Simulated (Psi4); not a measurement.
C2H8AsGaO2, singlet, geometry from GFN2-xTB (such geometries of metal compounds can be far from the true shape), atoms displaced at random by about 0.08 Å a coordinate; PBE/STO-3G, gradient (Psi4).

Here is a job for Psi4.
```
memory 2 GB

molecule mol {
0 1
Ga    0.219446   -0.081409   -0.270495
As   -0.408968    0.655760    1.866066
H    -0.416194   -0.647812    2.321755
H    -1.783500    0.779468    1.518816
O     1.296990   -1.501256   -0.391045
C     1.997243   -2.483143   -1.166351
H     2.511774   -3.004769   -0.611393
H     1.280085   -3.276144   -1.579583
H     2.639017   -1.985991   -1.747048
O    -0.807054    0.731867   -1.594778
C    -1.047487    0.982895   -2.871673
H    -0.613045    0.365769   -3.432178
H    -2.182122    0.973607   -3.042712
H    -0.774344    2.170347   -3.237521
symmetry c1
no_reorient
no_com
}

set {
  basis sto-3g
  reference rks
}

gradient('pbe')
print_variables()
```

What the program printed (banner, timings and long lists left out):

```
gradient() will perform analytic gradient computation.

   => Loading Basis Set <=

    Name: STO-3G
    Role: ORBITAL
    Keyword: BASIS

         ---------------------------------------------------------
                                   SCF
               by Justin Turney, Rob Parrish, Andy Simmonett
                          and Daniel G. A. Smith
                              RKS Reference
         ---------------------------------------------------------

  ==> Geometry <==

    Molecular point group: c1
    Full point group: C1

    Geometry (in Angstrom), charge = 0, multiplicity = 1:

       Center              X                  Y                   Z               Mass
    ------------   -----------------  -----------------  -----------------  -----------------
         GA           0.219446000000    -0.081409000000    -0.270495000000    68.925573500000
         AS          -0.408968000000     0.655760000000     1.866066000000    74.921594570000
         H           -0.416194000000    -0.647812000000     2.321755000000     1.007825032230
         H           -1.783500000000     0.779468000000     1.518816000000     1.007825032230
         O            1.296990000000    -1.501256000000    -0.391045000000    15.994914619570
         C            1.997243000000    -2.483143000000    -1.166351000000    12.000000000000
         H            2.511774000000    -3.004769000000    -0.611393000000     1.007825032230
         H            1.280085000000    -3.276144000000    -1.579583000000     1.007825032230
         H            2.639017000000    -1.985991000000    -1.747048000000     1.007825032230
         O           -0.807054000000     0.731867000000    -1.594778000000    15.994914619570
         C           -1.047487000000     0.982895000000    -2.871673000000    12.000000000000
         H           -0.613045000000     0.365769000000    -3.432178000000     1.007825032230
         H           -2.182122000000     0.973607000000    -3.042712000000     1.007825032230
         H           -0.774344000000     2.170347000000    -3.237521000000     1.007825032230

  Running in c1 symmetry.

  Rotational constants: A =      0.05859  B =      0.03239  C =      0.02119 [cm^-1]
  Rotational constants: A =   1756.42531  B =    970.90178  C =    635.30267 [MHz]
  Nuclear repulsion =  758.003511604957225

  Charge       = 0
  Multiplicity = 1
  Electrons    = 100
  Nalpha       = 50
  Nbeta        = 50

  ==> Algorithm <==

  SCF Algorithm Type is DF.
[...]
  @DF-RKS Final Energy: -4340.16477299673807
    Total Energy =                      -4340.1647729967380656
[...]

    PBE GGA Exchange-Correlation Functional

    J.P. Perdew et. al., Phys. Rev. Lett., 77(18), 3865-3868, 1996

    Deriv               =              1
    GGA                 =           TRUE
    Meta                =          FALSE

    Exchange Hybrid     =          FALSE
    MP2 Hybrid          =          FALSE

   => Exchange Functionals <=

    1.0000     XC_GGA_X_PBE

   => Correlation Functionals <=

    1.0000     XC_GGA_C_PBE

   => LibXC Density Thresholds  <==

    XC_GGA_C_PBE:  1.00E-12
    XC_GGA_X_PBE:  1.00E-15

   => Molecular Quadrature <=

    Radial Scheme          =       TREUTLER
    Pruning Scheme         =           NONE
    Nuclear Scheme         =       TREUTLER

    Blocking Scheme        =         OCTREE
    BS radius alpha        =              1
    Pruning alpha          =              1
    Radial Points          =             75
    Spherical Points       =            302
    Total Points           =         297905
    Total Blocks           =           2281
    Max Points             =            256
    Max Functions          =             59
    Weights Tolerance      =       1.00E-15

  -Total Gradient:
     Atom            X                  Y                   Z
    ------   -----------------  -----------------  -----------------
       1       -0.016169556591     0.040139445788     0.058725365073
       2       -0.038092429967    -0.036866753432     0.040320582842
       3        0.009656386891     0.040200872762    -0.016577262899
       4        0.023569986518     0.005283307798     0.001496003891
       5        0.068732918898    -0.082414282780    -0.046044982868
       6        0.209999188945    -0.064846188503     0.081992488680
       7       -0.140517707363     0.133600445052    -0.162462776136
       8       -0.012578309889    -0.023976873797     0.017175501204
       9       -0.064504080853    -0.043533584370     0.092664006269
      10       -0.047670840993     0.032323910310    -0.173609198959
      11        0.107006038127    -0.195060314987    -0.025443042898
      12       -0.092249170470     0.129489404968     0.144887101340
      13       -0.012710140802     0.005270560810     0.005077358144
      14        0.005637560699     0.060652063868    -0.018148061501

  Variable Map:
  ----------------------------------------------------------------------------
[...]
  Array Variable Map:
  ----------------------------------------------------------------------------
[...]
[...]
```
